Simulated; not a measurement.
A self-consistent single point of MgAl2O4 (Fd-3m, 14 atoms in the cell) with the unnamed code.

Level of theory: PBE (plane waves, PAW; the unnamed code).

```
MgAl2O4
1.0
    0.00000     3.95980     3.95980
    3.95980     0.00000     3.95980
    3.95980     3.95980     0.00000
Mg Al O
2 4 8
Direct
  0.25000   0.25000   0.25000
  0.00000   0.00000   0.00000
  0.12500   0.62500   0.62500
  0.62500   0.62500   0.12500
  0.62500   0.12500   0.62500
  0.62500   0.62500   0.62500
  0.86128   0.86128   0.86128
  0.83384   0.38872   0.38872
  0.86128   0.86128   0.41616
  0.38872   0.83384   0.38872
  0.41616   0.86128   0.86128
  0.38872   0.38872   0.38872
  0.86128   0.41616   0.86128
  0.38872   0.38872   0.83384
```

Reference input (self-consistent single point, DFT, PBE0, plane waves, default PAW files made with PBE): basis.ecutwfc = 420 eV; kpoints.mp_grid.grid = 3 3 3; hamiltonian.xc = pbe0; hamiltonian.pseudopotentials = {kind: paw} (the program's default PAW files); scf.occupations.method = fermi_dirac; scf.occupations.width = 0.05 eV. This run's input differs from it in these lines:

Input for the unnamed code:
```diff
@@ -27,3 +27,3 @@
 hamiltonian:
-  xc: pbe0
+  xc: pbe
   pseudopotentials:
```

The program printed (abridged):

```
SCF iter   1: F=—  HF=-10557.942573 eV  |F-HF|=—  |Δ(HF+E_count)|=         —  Δρ=1.37e-3  dr2=3.79e-3  ethr=1.77e-3  ⟨swp⟩=8.5  Hψ=1067  notcnv=0  defer=2
all-band conjugate gradients solve this SCF's bands
preconditioner: auto → Resta (q_TF=auto, 2.536 Å⁻¹)
SCF iter   2: F=—  HF=-10557.941074 eV  |F-HF|=—  |Δ(HF+E_count)|=   1.50e-3  Δρ=7.60e-4  dr2=1.36e-3  ethr=4.74e-6  ⟨swp⟩=2.0  Hψ=411  notcnv=0  defer=8
   [... lines left out ...]
SCF iter   4: F=—  HF=-10557.940641 eV  |F-HF|=—  |Δ(HF+E_count)|=   2.98e-4  Δρ=1.19e-4  dr2=8.77e-6  ethr=1.01e-7  ⟨swp⟩=2.0  Hψ=341  notcnv=0  defer=8
SCF iter   5: F=—  HF=-10557.940639 eV  |F-HF|=—  |Δ(HF+E_count)|=   2.30e-6  Δρ=6.04e-5  dr2=3.16e-6  ethr=1.10e-8  ⟨swp⟩=2.0  Hψ=341  notcnv=0  defer=8
SCF iter   6: F=—  HF=-10557.940638 eV  |F-HF|=—  |Δ(HF+E_count)|=   8.77e-7  Δρ=1.73e-5  dr2=3.10e-7  ethr=3.95e-9  ⟨swp⟩=2.2  Hψ=304  notcnv=0  defer=8
SCF iter   7: F=-10557.940638 eV  HF=-10557.940638 eV  |F-HF|=2.95e-9  |Δ(HF+E_count)|=   1.84e-7  Δρ=2.49e-6  dr2=5.63e-9  ethr=1.25e-10  ⟨swp⟩=11.2  Hψ=1053  notcnv=0
SCF 1 converged in 7 iterations: F = -10557.940638 eV  dr2 = 5.63e-9
Free energy (F): -10557.940638 eV
Internal energy: -10557.940638 eV  (E = F + TS)
E sigma→0 (E₀):  -10557.940638 eV
Fermi energy:    10.450521 eV
--- Forces (eV/Å), atoms counted from 1 ---
  atom   1  Mg     0.00000000    -0.00000000    -0.00000000
  atom   2  Mg     0.00000000     0.00000000     0.00000000
  atom   3  Al     0.00000000     0.00000000     0.00000000
  atom   4  Al     0.00000000    -0.00000000     0.00000000
  atom   5  Al     0.00000000    -0.00000000     0.00000000
  atom   6  Al     0.00000000    -0.00000000    -0.00000000
  atom   7  O      0.34822586     0.34822586     0.34822586
  atom   8  O     -0.34822586     0.34822586     0.34822586
  atom   9  O     -0.34822586    -0.34822586     0.34822586
   [... lines left out ...]
  atom  14  O      0.34822586     0.34822586    -0.34822586
--- Stress (GPa, compression-positive) ---
       21.221789       0.000000       0.000000
       -0.000000      21.221789       0.000000
        0.000000      -0.000000      21.221789
  P = ⅓ Tr σ = 21.2218 GPa (212.218 kbar)
  The stress holds the Pulay correction. Without it, at fixed plane waves, as pw.x and ABINIT print it: P = 20.4300 GPa
```

The run converged in 7 iterations. Against the reference run the pressure goes from 14.02 to 21.22 GPa, the largest force goes from 0.405 to 0.603 eV/Å and the gap on the mesh goes from 8.568 to 6.006 eV.

The starting cell comes from a database of computed structures (which also holds hypothetical and non-ambient phases and stackings), without a prior relaxation at this level. Its lattice was rescaled by a random factor within 2.5 % of one. With a pressure of about 21 GPa the cell is away from its equilibrium volume at this level. The unnamed code's pressure includes its estimate of the finite-basis (Pulay) stress. Without the estimate this run gives 20.43 GPa.
